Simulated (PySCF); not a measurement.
Gas-phase reaction: 2 CCl3 + C2H4 = 3 CHCl2 + CH

Method: PySCF energies (xtb for GFN2) plus ideal-gas RRHO corrections (1 bar). † marks an energy on the PBE0/def2-TZVP geometry and frequencies; other levels use their own. 6-31G* has spherical d functions here. Open shells (unrestricted): CCl3 (multiplicity 2), CHCl2 (multiplicity 2), CH (multiplicity 2); the rest are closed-shell singlets. GFN2 has no spin-polarisation term. Spin-orbit splitting is ignored; it lowers the true energy and changes the entropy of CH. B3LYP is the form with VWN-RPA correlation. CHCl2: computed as isolated molecules; such fragments, hydroxides, amides, oligomers or adducts are transient or little studied in the gas. Warning, spin contamination: CH (PBE0/def2-SVP†, LDA/def2-TZVP†).

B3LYP/6-31G* gives ΔH°(298 K) = 641 kJ.

Q: What do LDA/def2-TZVP†, PBE0/def2-SVP†, GFN2-xTB give?

A: LDA/def2-TZVP†: 778 kJ; PBE0/def2-SVP†: 675 kJ; GFN2-xTB: 807 kJ. For scale, ΔH°(298 K) is 641 kJ at this level, 663 kJ at ωB97M-V/def2-TZVP†, and runs from 639 to 807 kJ over the 14 levels computed († marks an energy on the PBE0/def2-TZVP geometry).
